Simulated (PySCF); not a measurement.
Gas-phase reaction: 4 SiI2 + N2 ⇌ 2 SiI4 + 2 SiN

Computed with PySCF (xtb for GFN2) and rigid-rotor harmonic-oscillator thermochemistry at 1 bar. † marks an energy on the PBE0/def2-TZVP geometry and frequencies; other levels use their own. Open shells (unrestricted): SiN (multiplicity 2); the rest are closed-shell singlets. GFN2 has no spin-polarisation term. B3LYP is the form with VWN-RPA correlation. I: scalar-relativistic def2 core potential, no spin-orbit coupling. The harmonic model lacks anharmonicity and excited electronic states, which grow with temperature; levels with a mode under 35 cm⁻¹ are left out. Soft modes under 120 cm⁻¹ make the harmonic entropy rough for SiI2, SiI4.

ΔH° and ΔS° at 298 K: B3LYP/def2-TZVP† 427 kJ, -216 J/K; GFN2-xTB 137 kJ, -208 J/K; M06-2X/def2-TZVP† 417 kJ, -216 J/K; PBE/def2-TZVP† 397 kJ, -216 J/K.

### Question
With the heat capacities included, give log10 K (1 bar) at 600, 1000, 1600, 2000, 2500 K from B3LYP/def2-TZVP†, GFN2-xTB, M06-2X/def2-TZVP†, PBE/def2-TZVP†.

### Answer
```json
[
 {"T (K)": "600", "B3LYP/def2-TZVP†": "-48.3", "GFN2-xTB": "-22.6", "M06-2X/def2-TZVP†": "-47.4", "PBE/def2-TZVP†": "-45.7"},
 {"T (K)": "1000", "B3LYP/def2-TZVP†": "-33.1", "GFN2-xTB": "-17.6", "M06-2X/def2-TZVP†": "-32.6", "PBE/def2-TZVP†": "-31.6"},
 {"T (K)": "1600", "B3LYP/def2-TZVP†": "-24.4", "GFN2-xTB": "-14.6", "M06-2X/def2-TZVP†": "-24.1", "PBE/def2-TZVP†": "-23.4"},
 {"T (K)": "2000", "B3LYP/def2-TZVP†": "-21.4", "GFN2-xTB": "-13.5", "M06-2X/def2-TZVP†": "-21.1", "PBE/def2-TZVP†": "-20.6"},
 {"T (K)": "2500", "B3LYP/def2-TZVP†": "-18.9", "GFN2-xTB": "-12.6", "M06-2X/def2-TZVP†": "-18.7", "PBE/def2-TZVP†": "-18.3"}
]
```
